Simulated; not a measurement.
System: Rb2HfI5Cl (vacancy-ordered double perovskite-derived) (I4mm).

Symmetry: I4mm, No. 107, tetragonal system. Conventional cell: a = 7.899 Å, b = 7.899 Å, c = 10.556 Å, α = 90.00°, β = 90.00°, γ = 90.00°. Nearest to Rb lie 10 I at 3.83 to 3.95 Å and 2 Cl at 3.95 Å. Nearest to Hf lie 1 Cl at 2.39 Å and 5 I at 2.80 to 2.82 Å. I has 1 Hf at 2.82 Å and 4 Rb at 3.83 to 3.85 Å nearest. Nearest to I lie 1 Hf at 2.80 Å and 4 Rb at 3.95 Å. Nearest to Cl lie 1 Hf at 2.39 Å and 4 Rb at 3.95 Å. It derives from Rb2HfCl6. Farther neighbours and most contacts between anions are not listed.

```cif
data_structure
_symmetry_space_group_name_H-M 'P 1'
_symmetry_Int_Tables_number 1
_cell_length_a 7.6848
_cell_length_b 7.6848
_cell_length_c 7.6848
_cell_angle_alpha 118.144
_cell_angle_beta 118.144
_cell_angle_gamma 93.246
_cell_volume 329.34
loop_
_atom_site_label
_atom_site_type_symbol
_atom_site_fract_x
_atom_site_fract_y
_atom_site_fract_z
_atom_site_occupancy
Rb1 Rb 0.24795 0.74795 0.50000 1
Rb2 Rb 0.74795 0.24795 0.50000 1
Hf3 Hf 0.98969 0.98969 0.00000 1
I4 I 0.25113 0.25113 0.50413 1
I5 I 0.25517 0.25517 0.00000 1
Cl6 Cl 0.76296 0.76296 0.00000 1
I7 I 0.74701 0.74701 0.49587 1
I8 I 0.74701 0.25113 0.00000 1
I9 I 0.25113 0.74701 0.00000 1
```

The structure was relaxed with PBEsol-D3(BJ). The runs that relaxed it are not among those shown. Spin-orbit coupling is left out unless a run names it.

Gaps computed with an electronic-structure code without a self-energy: PBEsol 1.67 eV and HSE06 2.64 eV.

Question: Estimate the G0W0@PBEsol gap with 4×4×4 mesh, 1657 empty bands, screening to 170 eV, PAW set soft_1 files.

About 3.26 eV: on its mesh the run moves the gap from 1.67 eV by +1.59 eV. Among the scalar-relativistic levels given, HSE06 is nearest (−0.62 eV). Bands and cutoff are finite, so the gap is not at the basis limit. The miss can reach some tenths of an eV and take either sign; the mesh is an error of its own. The many-body steps are scalar-relativistic: spin-orbit coupling is not in them.

Wall times in the study that this comes from, which may hold more runs than are used here (Rb2HfI5Cl, 9 atoms, k-mesh 4×4×4, cutoff 420 eV), all on 1 × NVIDIA H100 80GB HBM3 (shared by up to 6 runs) with 3 threads of AMD EPYC 7R13 (Zen 3), shared host:

| run | level | empty bands | screening cutoff | frequencies | wall time |
| --- | --- | --- | --- | --- | --- |
| SCF and bands | PBEsol | – | – | – | 12 s |
| G0W0 | PBEsol | 1657 | 170 eV | contour deformation | 5.9 min |
| SCF and bands | HSE06 | – | – | – | 79 s |

[Paths, hosts, dates, memory and timing lines, banners, echoed tables and standing remarks are left out of the program output.]

[Logs are printed without paths, hosts, clocks, repeated set-up lines and the standing remarks that a program may print on its own settings, such as how far it seeks lower states.]

[Runs of the session that timed out or met a known fault of the program may be left out.]

[Cells called generated may have been cut or substituted from an entry of the Crystallography Open Database or the Materials Project.]

[Hosts, paths, dates, database ids (printed as entryN), source tags and the programs' standing remarks are cut or masked in the printed files.]
